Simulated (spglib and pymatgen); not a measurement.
Space group I4/mmm (No. 139); a = 4.0601 Å, b = 4.0601 Å, c = 12.9227 Å, α = 90.00°, β = 90.00°, γ = 90.00°

```json
[
 {"atom": "Nd", "site": "4e", "symmetry": "4mm", "x": "0.0000", "y": "0.0000", "z": "0.3400"},
 {"atom": "Te", "site": "2a", "symmetry": "4/mmm", "x": "0.0000", "y": "0.0000", "z": "0.0000"},
 {"atom": "O", "site": "4d", "symmetry": "-4m2", "x": "0.0000", "y": "0.5000", "z": "0.2500"}
]
```

### Question
How many optical modes are there at Γ, of which symmetry, and which show in IR and Raman spectra?

### Answer
Point group 4/mmm, 5 atoms in the primitive cell, 15 modes. Γ = A1g + B1g + 2Eg + 3A2u + 3Eu. Acoustic: A2u + Eu. IR active: 2A2u + 2Eu. Raman active: A1g + B1g + 2Eg. Silent: none. (Labels as in phonopy's character tables, standard setting.)

### Question
Can this crystal be polar, piezoelectric or chiral, and how many independent tensor components has it?

### Answer
```
Property                                                                               Result
------------------------  -------------------------------------------------------------------
Point group                                                                             4/mmm
Centre of inversion                                                                       yes
Chiral (Sohncke) group                                                                     no
Spontaneous polarisation                                                            forbidden
Dielectric tensor                                       2 independent; non-zero ε11, ε22, ε33
Piezoelectric tensor                                                                 all zero
Elastic tensor            6 independent; non-zero C11, C12, C13, C22, C23, C33, C44, C55, C66
```

(Cartesian frame: a along x, b in the xy plane; Voigt indices.)

Structure: Materials Project mp-5459, relaxed with DFT. Worked out with spglib and pymatgen to 0.01 Å.
